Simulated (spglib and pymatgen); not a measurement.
Film: CeCuSi2Ni, I-4m2 (No. 119), a = b = 4.0506 Å, c = 9.6730 Å, α = β = γ = 90.00°.

Substrate: TiO2, P4₂/mnm (No. 136), a = b = 4.5998 Å, c = 2.9592 Å, α = β = γ = 90.00°; face (001).

### Question
How well do low-index faces of CeCuSi2Ni match TiO2 (001)? Give a small common cell within about 3 % in length and 1 % in angle.

### Answer
This is not unique; one that fits is lattice matching after Zur and McGill, cells up to 250 Å², about 3 % in length and 1 % in angle, strain as put on the film; geometry alone, chemistry at the interface ignored.

```json
[
 {"film face": "(001)", "film meshes": "5", "substrate meshes": "4", "area (Å²)": "84.6", "side 1 (Å)": "9.20", "side 2 (Å)": "9.20", "angle (°)": "90.0", "strain 1 (%)": "+1.6", "strain 2 (%)": "+1.6"},
 {"film face": "(100)", "film meshes": "none", "substrate meshes": "–", "area (Å²)": "–", "side 1 (Å)": "–", "side 2 (Å)": "–", "angle (°)": "–", "strain 1 (%)": "–", "strain 2 (%)": "–"},
 {"film face": "(110)", "film meshes": "none", "substrate meshes": "–", "area (Å²)": "–", "side 1 (Å)": "–", "side 2 (Å)": "–", "angle (°)": "–", "strain 1 (%)": "–", "strain 2 (%)": "–"},
 {"film face": "(101)", "film meshes": "10", "substrate meshes": "10", "area (Å²)": "211.6", "side 1 (Å)": "10.29", "side 2 (Å)": "20.57", "angle (°)": "90.0", "strain 1 (%)": "-1.9", "strain 2 (%)": "+1.6"}
]
```

TiO2: The structure is the DFT-relaxed one (GGA, GGA+U or r2SCAN) of Materials Project entry mp-2657.

The structure is the DFT-relaxed one (GGA, GGA+U or r2SCAN) of Materials Project entry mp-1226605. By spglib and pymatgen, symprec 0.01 Å.
